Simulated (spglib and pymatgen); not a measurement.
Ba$_{3}$(InP$_{2}$)$_{2}$: one structure

```
CELL_PARAMETERS angstrom
      7.06280    -5.47382     0.00000
      7.06280     5.47382     0.00000
     -0.04006     0.00000     7.14361
ATOMIC_POSITIONS crystal
  Ba 0.59908 0.40092 0.25000
  Ba 0.40092 0.59908 0.75000
  Ba 0.74770 0.00620 0.95469
  Ba 0.25230 0.99380 0.04531
  Ba 0.99380 0.25230 0.54531
  Ba 0.00620 0.74770 0.45469
  In 0.17415 0.41873 0.08470
  In 0.82585 0.58127 0.91530
  In 0.58127 0.82585 0.41530
  In 0.41873 0.17415 0.58470
  P  0.57419 0.74275 0.06961
  P  0.42581 0.25725 0.93039
  P  0.25725 0.42581 0.43039
  P  0.74275 0.57419 0.56961
  P  0.70719 0.05787 0.47367
  P  0.29281 0.94213 0.52633
  P  0.94213 0.29281 0.02633
  P  0.05787 0.70719 0.97367
```

Question: Give the reciprocal lattice vectors (with 2π) and the volume of the Brillouin zone.

Answer: rows in 1/Å:
```
 0.4448  -0.5739   0.0025
 0.4448   0.5739   0.0025
 0.0000   0.0000   0.8796
```

Zone volume 0.4491 Å⁻³.

Question: How many irreducible k-points remain of a Γ-centred 4×4×4 mesh, with time reversal?

Answer: 24 of 64.

Structure: Materials Project mp-19913, relaxed with DFT. By spglib and pymatgen, symprec 0.01 Å.
